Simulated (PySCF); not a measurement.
PySCF job for Al(AsH2)(Me)(OH) (CH₆AlAsO), SMILES [CH3][Al]([OH])[AsH2], TDDFT-PBE/def2-SVPD. The structure is a stationary point at PBE0-D3(BJ)/def2-SVP. The structure was generated by enumeration; whether it is a known compound was not checked. The values are those of a single conformer.

```python
import numpy as np
from pyscf import gto, scf, dft, tdscf

mol = gto.M(
    atom='''
    Al    0.82969436    0.59747390   -0.05209268
    As   -1.13292528   -0.81714833    0.14568785
    H    -0.25883740   -2.06615844    0.11000284
    H    -1.32254035   -0.81223321   -1.36972780
    C     0.96142683    2.09929390   -1.29510329
    H     1.18484982    1.73252965   -2.31190848
    H     1.74906309    2.81985713   -1.02279220
    H     0.00605161    2.64572087   -1.36088639
    O     2.07155879    0.20181216    1.05348488
    H     2.90088935    0.66875768    1.16755835
    ''',
    basis='def2-SVPD',
    charge=0,
    spin=0,
    max_memory=1600,
    verbose=4,
)
mf = dft.RKS(mol, xc='pbe').density_fit(auxbasis='def2-universal-jkfit')
mf.grids.level = 3
mf.conv_tol = 1e-9
mf.max_cycle = 100
mf.kernel()
mf.grids = dft.Grids(mol).set(level=1).build(with_non0tab=True)  # coarser grid for the response kernel
td = tdscf.TDDFT(mf)
td.singlet = True
td.nstates = 10
td.conv_tol = 1e-4
td.positive_eig_threshold = 1e-6
td.kernel(x0=td.get_init_guess(mf, 15))
td.analyze()
tt = tdscf.TDA(mf)
tt.singlet = False
tt.nstates = 4
tt.conv_tol = 1e-4
tt.positive_eig_threshold = 1e-6
tt.kernel(x0=tt.get_init_guess(mf, 9))
tt.analyze(verbose=3)
```

Output:

```
PySCF version 2.14.0

[INPUT] verbose = 4
[INPUT] num. atoms = 10
[INPUT] num. electrons = 66
[INPUT] charge = 0
[INPUT] spin (= nelec alpha-beta = 2S) = 0
[INPUT] symmetry False subgroup None
[INPUT] Mole.unit = angstrom
[INPUT] Symbol           X                Y                Z      unit          X                Y                Z       unit  Magmom
[INPUT]  1 Al     0.829694360000   0.597473900000  -0.052092680000 AA    1.567895107496   1.129062037576  -0.098440898295 Bohr   0.0
[INPUT]  2 As    -1.132925280000  -0.817148330000   0.145687850000 AA   -2.140918498796  -1.544186546846   0.275310136177 Bohr   0.0
[INPUT]  3 H     -0.258837400000  -2.066158440000   0.110002840000 AA   -0.489131796794  -3.904473581559   0.207875240524 Bohr   0.0
[INPUT]  4 H     -1.322540350000  -0.812233210000  -1.369727800000 AA   -2.499239050186  -1.534898316176  -2.588410407203 Bohr   0.0
[INPUT]  5 C      0.961426830000   2.099293900000  -1.295103290000 AA    1.816833397509   3.967090525970  -2.447390521123 Bohr   0.0
[INPUT]  6 H      1.184849820000   1.732529650000  -2.311908480000 AA    2.239041658540   3.274006541189  -4.368873852260 Bohr   0.0
[INPUT]  7 H      1.749063090000   2.819857130000  -1.022792200000 AA    3.305250214685   5.328757686102  -1.932797140341 Bohr   0.0
[INPUT]  8 H      0.006051610000   2.645720870000  -1.360886390000 AA    0.011435885513   4.999687846346  -2.571702563748 Bohr   0.0
[INPUT]  9 O      2.071558790000   0.201812160000   1.053484880000 AA    3.914678764035   0.381369711007   1.990797899570 Bohr   0.0
[INPUT] 10 H      2.900889350000   0.668757680000   1.167558350000 AA    5.481886389168   1.263768858900   2.206365515949 Bohr   0.0

nuclear repulsion = 300.316974942563
number of shells = 65
number of NR pGTOs = 245
number of NR cGTOs = 153
basis = def2-SVPD
ecp = {}


[settings echo left out]
init E= -2593.48794124209
  HOMO = -0.280071945210741  LUMO = -0.0824554788608105  gap/eV = 5.37742
cycle= 1 E= -2594.07383488858  delta_E= -0.586  |g|= 0.984  |ddm|= 3.72
  HOMO = -0.0756038306625615  LUMO = -0.0189542440550414  gap/eV = 1.54151
cycle= 2 E= -2592.82310585619  delta_E= 1.25  |g|= 2.45  |ddm|=  3.2
  HOMO = -0.192990205752509  LUMO = -0.0473093993131859  gap/eV = 3.96418
cycle= 3 E= -2594.23408747729  delta_E= -1.41  |g|= 0.397  |ddm|= 2.46
  HOMO = -0.221558747539873  LUMO = -0.0475535617334409  gap/eV = 4.73492
cycle= 4 E= -2594.26931263831  delta_E= -0.0352  |g|= 0.171  |ddm|= 0.651
  HOMO = -0.221940484943782  LUMO = -0.0472339722429003  gap/eV = 4.75401
cycle= 5 E= -2594.27656747589  delta_E= -0.00725  |g|= 0.0422  |ddm|= 0.23
  HOMO = -0.217500755093411  LUMO = -0.0467725807394848  gap/eV = 4.64575
cycle= 6 E= -2594.27704070823  delta_E= -0.000473  |g|= 0.0138  |ddm|= 0.0858
  HOMO = -0.218425309183493  LUMO = -0.046438176546175  gap/eV = 4.68001
cycle= 7 E= -2594.27709677636  delta_E= -5.61e-05  |g|= 0.00503  |ddm|= 0.0289
  HOMO = -0.218194032912846  LUMO = -0.0465545008627222  gap/eV = 4.67055
cycle= 8 E= -2594.27710333548  delta_E= -6.56e-06  |g|= 0.000543  |ddm|= 0.00803
  HOMO = -0.21820203064337  LUMO = -0.0465637686992329  gap/eV = 4.67052
cycle= 9 E= -2594.27710340709  delta_E= -7.16e-08  |g|= 0.000141  |ddm|= 0.000903
  HOMO = -0.218208062383237  LUMO = -0.0465654284975344  gap/eV = 4.67063
cycle= 10 E= -2594.27710341153  delta_E= -4.44e-09  |g|= 6.54e-05  |ddm|= 0.00035
  HOMO = -0.218206621760377  LUMO = -0.0465660395078199  gap/eV = 4.67058
cycle= 11 E= -2594.27710341325  delta_E= -1.72e-09  |g|= 1.72e-05  |ddm|= 0.00014
  HOMO = -0.218205735266817  LUMO = -0.0465652437304717  gap/eV = 4.67058
cycle= 12 E= -2594.27710341337  delta_E= -1.25e-10  |g|= 2.71e-06  |ddm|= 4.06e-05
  HOMO = -0.218205759369263  LUMO = -0.0465654963878147  gap/eV = 4.67057
Extra cycle  E= -2594.27710341335  delta_E= 2.14e-11  |g|= 3.34e-06  |ddm|= 1.07e-05
converged SCF energy = -2594.27710341335
tot grids = 38880
Overwritten attributes  positive_eig_threshold  of <class 'pyscf.tdscf.rks.CasidaTDDFT'>


******** <class 'pyscf.tdscf.rks.CasidaTDDFT'> for <class 'pyscf.df.df_jk.DFRKS'> ********
nstates = 10 singlet
deg_eia_thresh = 1.000e-03
wfnsym = None
conv_tol = 0.0001
eigh lindep = 1e-12
eigh level_shift = 0
eigh max_cycle = 100


Excitation energies (eV)
[4.8133104  5.02450176 5.63883711 5.95018749 6.04693642 6.11617164
 6.45669172 6.49072292 6.55237826 6.62124156]

** Singlet excitation energies and oscillator strengths **
Excited State   1:      4.81331 eV    257.59 nm  f=0.0085
      33 -> 34       -0.62810
      33 -> 35       -0.31775
Excited State   2:      5.02450 eV    246.76 nm  f=0.1146
      33 -> 34       -0.30286
      33 -> 35        0.60950
      33 -> 38        0.11135
Excited State   3:      5.63884 eV    219.88 nm  f=0.0255
      33 -> 36       -0.69005
Excited State   4:      5.95019 eV    208.37 nm  f=0.0261
      32 -> 34       -0.62454
      32 -> 35       -0.21705
      33 -> 37       -0.17029
      33 -> 38       -0.14894
Excited State   5:      6.04694 eV    205.04 nm  f=0.0229
      32 -> 34       -0.21362
      32 -> 35        0.65196
Excited State   6:      6.11617 eV    202.72 nm  f=0.0168
      33 -> 37       -0.63149
      33 -> 38        0.27039
Excited State   7:      6.45669 eV    192.02 nm  f=0.0182
      30 -> 34        0.22431
      31 -> 34       -0.24667
      31 -> 35       -0.57737
      33 -> 38        0.17642
Excited State   8:      6.49072 eV    191.02 nm  f=0.0039
      30 -> 34       -0.23341
      30 -> 35        0.20439
      31 -> 34        0.51400
      31 -> 35       -0.35273
Excited State   9:      6.55238 eV    189.22 nm  f=0.0360
      30 -> 34       -0.13006
      32 -> 36        0.13362
      33 -> 37       -0.11149
      33 -> 38       -0.32409
      33 -> 39        0.55187
Excited State  10:      6.62124 eV    187.25 nm  f=0.0611
      30 -> 34        0.28497
      30 -> 35        0.38334
      31 -> 34        0.11235
      31 -> 35        0.13380
      32 -> 36        0.17760
      33 -> 38        0.25213
      33 -> 39        0.31847
      33 -> 40       -0.10506

** Transition electric dipole moments (AU) **
state          X           Y           Z        Dip. S.      Osc.
  1        -0.1549     -0.2022      0.0857      0.0722      0.0085
  2         0.7579      0.4702     -0.3685      0.9312      0.1146
  3         0.3595      0.1545     -0.1769      0.1844      0.0255
  4        -0.2503     -0.3107      0.1397      0.1787      0.0261
  5        -0.1329      0.3543     -0.1063      0.1545      0.0229
  6        -0.1073      0.0879      0.3045      0.1119      0.0168
  7         0.1623     -0.2797      0.1036      0.1153      0.0182
  8         0.0009     -0.1461     -0.0573      0.0246      0.0039
  9         0.1539      0.3728     -0.2485      0.2244      0.0360
 10        -0.5480      0.0104      0.2766      0.3769      0.0611

** Transition velocity dipole moments (imaginary part, AU) **
state          X           Y           Z        Dip. S.      Osc.
  1        -0.0302     -0.0366      0.0178      0.0026      0.0097
  2         0.1422      0.0858     -0.0722      0.0328      0.1184
  3         0.0780      0.0323     -0.0392      0.0087      0.0279
  4        -0.0539     -0.0719      0.0302      0.0090      0.0274
  5        -0.0330      0.0847     -0.0217      0.0087      0.0262
  6        -0.0273      0.0211      0.0700      0.0061      0.0181
  7         0.0389     -0.0652      0.0290      0.0066      0.0186
  8        -0.0000     -0.0337     -0.0095      0.0012      0.0034
  9         0.0355      0.0937     -0.0595      0.0136      0.0376
 10        -0.1345      0.0005      0.0662      0.0225      0.0616

** Transition magnetic dipole moments (imaginary part, AU) **
state          X           Y           Z
  1        -0.5770      0.2207     -0.2587
  2        -0.4279      0.1397     -0.6831
  3        -0.3178     -0.0200     -0.3070
  4        -0.5345     -0.0146     -0.1210
  5        -0.1322     -0.5891     -0.1169
  6         0.5577     -0.5995     -0.0484
  7        -0.3579     -0.2757      0.5663
  8         0.1114      0.3561      0.0270
  9         0.0067     -0.0481      0.4338
 10        -0.0289      0.1404     -0.0420
Overwritten attributes  positive_eig_threshold  of <class 'pyscf.tdscf.rks.TDA'>


******** <class 'pyscf.tdscf.rks.TDA'> for <class 'pyscf.df.df_jk.DFRKS'> ********
nstates = 4 triplet
deg_eia_thresh = 1.000e-03
wfnsym = None
conv_tol = 0.0001
eigh lindep = 1e-12
eigh level_shift = 0
eigh max_cycle = 100


Excitation energies (eV)
[4.32853309 4.60911462 5.23129339 5.60130519]

** Triplet excitation energies and oscillator strengths **
Excited State   1:      4.32853 eV    286.43 nm  f=0.0000
Excited State   2:      4.60911 eV    269.00 nm  f=0.0000
Excited State   3:      5.23129 eV    237.00 nm  f=0.0000
Excited State   4:      5.60131 eV    221.35 nm  f=0.0000
```

The run converged.

Cost: about 40 core-seconds (a rough figure).
